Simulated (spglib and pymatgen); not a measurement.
Input:

```yaml
crystal:
  lattice:
    - [3.77950, 0.00000, 0.00000]
    - [-1.88975, 3.27314, 0.00000]
    - [0.00000, 0.00000, 3.16996]
  atoms:
    - { symbol: Hf, position: [0.00000, 0.00000, 0.00000] }
    - { symbol: Be, position: [0.33333, 0.66667, 0.50000] }
    - { symbol: Be, position: [0.66667, 0.33333, 0.50000] }
```

### Question
Find the space group, the conventional cell and the occupied Wyckoff positions.

### Answer
Hexagonal, point group 6/mmm, Pearson symbol hP3; the primitive cell holds 3 atoms. Sites, in one of the equivalent choices of origin:

Space group P6/mmm (No. 191); a = b = 3.779 Å, c = 3.170 Å, α = β = 90.00°, γ = 120.00°

```tsv
atom	site	symmetry	x	y	z
Hf	1a	6/mmm	0.0000	0.0000	0.0000
Be	2d	-6m2	0.3333	0.6667	0.5000
```

The structure is the DFT-relaxed one (GGA, GGA+U or r2SCAN) of Materials Project entry mp-2553. Analysis: spglib and pymatgen, 0.01 Å.
